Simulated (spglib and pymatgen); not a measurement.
## KNaSiF6 in Pnma

Space group Pnma (No. 62); a = 9.521 Å, b = 5.546 Å, c = 9.899 Å, α = β = γ = 90.00°

```tsv
atom	site	symmetry	x	y	z
K	4c	.m.	0.0140	0.2500	0.3239
Na	4c	.m.	0.1268	0.7500	0.0530
Si	4c	.m.	0.2282	0.2500	0.9220
F	8d	1	0.1712	0.5294	0.4961
F	8d	1	0.1227	0.0306	0.8546
F	4c	.m.	0.1657	0.7500	0.2829
F	4c	.m.	0.1208	0.2500	0.0637
```

**Question.** Decompose the zone-centre vibrations into irreducible representations and say which are IR or Raman active.

**Answer.** Point group mmm, 36 atoms in the primitive cell, 108 modes. Γ = 16Ag + 11B1g + 16B2g + 11B3g + 11Au + 16B1u + 11B2u + 16B3u. Acoustic: B1u + B2u + B3u. IR active: 15B1u + 10B2u + 15B3u. Raman active: 16Ag + 11B1g + 16B2g + 11B3g. Silent: 11Au. (Labels as in phonopy's character tables, standard setting.)

The structure is the DFT-relaxed one (GGA, GGA+U or r2SCAN) of Materials Project entry mp-556934. (spglib and pymatgen; tolerance 0.01 Å.)
